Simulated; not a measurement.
DFT, PBE, plane waves, the program's default PAW files: CoSi, atoms displaced (from the phase in space group 198, mp-7577) (Si4Co4), 8 atoms, spin-polarised from a ferromagnetic start (3 μB on Co), ending non-magnetic. Basis and mesh were picked for this test and aren't claimed converged.

- cell = 4.38, 4.38, 4.38 Å; 90, 90, 90°
- distance to the nearest atom = 2.19 to 2.28 Å
- task = single point
- k mesh = 6×6×6
- hamiltonian.xc = pbe
- kind of files = paw
- scf.occupations.method = fermi_dirac
- scf.occupations.width = 0.05 eV
- output.forces = true
- magnetization.spin_polarized = true
- binding of workers (--pin) = off
- k-point pools (--kpoint-pools) = 1
- memory maximum (--max-ram) = 8GiB
- accuracy = medium (default)
- basis.precision = auto (default)
- basis.xc_grid = 2 (default)
- scf.mixing.algorithm = auto (default)
- scf.mixing.preconditioner = auto (default)
- scf.convergence.dr2_threshold = 1e-07 (default)
- scf.lower_state_search = light (default)
- k-points after symmetry (for each spin) = 112
- bands at the start = 58
- electrons = 84
- plane waves at Γ = 1647
- cutoff (eV) = 420
- FFT grid = 30×30×30
- symmetry operations = 1

One run each.

All on 4 threads. Base settings, kept where nothing else is said: scf.eigensolver.kind = auto (default), scf.eigensolver.mixed_precision = false (default), scf.eigensolver.cushion = auto (default), scf.eigensolver.full_accuracy = false (default), scf.algorithm = auto (default) (scf.eigensolver.max_subspace_factor, scf.eigensolver.real_solve not set). The settings tried:
- scf.eigensolver.kind = davidson, scf.eigensolver.mixed_precision = true
- scf.eigensolver.kind = davidson
- scf.eigensolver.kind = davidson, scf.eigensolver.max_subspace_factor = 2
- the base settings
- scf.eigensolver.kind = davidson, scf.eigensolver.cushion = true
- scf.algorithm = density_mixing
- scf.algorithm = direct_min
- scf.eigensolver.mixed_precision = true
- scf.eigensolver.real_solve = false
- scf.eigensolver.kind = davidson, scf.eigensolver.max_subspace_factor = 6
- scf.eigensolver.full_accuracy = true

Q: Which settings need the fewest applications of H to a band, which the most, and do any fail to converge?

A: Fewest applications of H to a band, with those close behind: scf.eigensolver.real_solve = false (375603); the base settings (375687); scf.algorithm = density_mixing (375687). Most among those that reach the base run's result: scf.algorithm = direct_min (1512822). All converged.

```tsv
setting	applications of H to a band	SCF iterations (all cycles of the run, searches included)	end
scf.eigensolver.real_solve = false	375603	16	converged
the base settings	375687	16	converged
scf.algorithm = density_mixing	375687	16	converged
scf.eigensolver.kind = davidson	581768	17	converged
scf.eigensolver.kind = davidson, scf.eigensolver.max_subspace_factor = 6	581768	17	converged
scf.eigensolver.kind = davidson, scf.eigensolver.max_subspace_factor = 2	585332	17	converged
scf.eigensolver.kind = davidson, scf.eigensolver.cushion = true	610891	17	converged
scf.eigensolver.kind = davidson, scf.eigensolver.mixed_precision = true	683627	18	converged
scf.eigensolver.mixed_precision = true	683627	18	converged
scf.eigensolver.full_accuracy = true	991519	16	converged
scf.algorithm = direct_min	1512822	16	converged
```

An iteration's cost differs between solvers, so these counts don't give the time.

Keys are those of the program.
